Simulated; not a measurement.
Molecule: Li₃ (charge 0, doublet). It need not be the lowest isomer of its formula. 
Structure (B3LYP-D3(BJ)/def2-TZVP minimum search):
SMILES: [Li][Li][Li]
```xyz
3

Li    -1.1991    -0.8538     0.0158
Li     1.5842    -0.9560    -0.0058
Li    -0.3851     1.8097    -0.0100
```
Charge 0, spin multiplicity 2.

Parts of the frozen-core correlation energy in def2-SVP (hartree). Frozen orbitals: 3; correlated occupied orbitals by spin: 2 and 1; virtual: 22 and 23. Open shells are spin-unrestricted. Spin-orbit coupling is left out. No relativistic terms.

```tsv
term	value
reference (HF)	-22.29416
MP2 opposite-spin	…
MP2 same-spin	-0.00116
CCSD correlation	…
(T)	…
CCSDT minus CCSD(T)	-0.00042
T1 diagnostic	0.128
largest doubles amplitude	0.141
<S^2> of the reference	1.141
```

### Question
What belongs in the gaps?

### Answer

- MP2 opposite-spin, value: -0.01092
- CCSD correlation, value: -0.02872
- (T), value: -0.00058
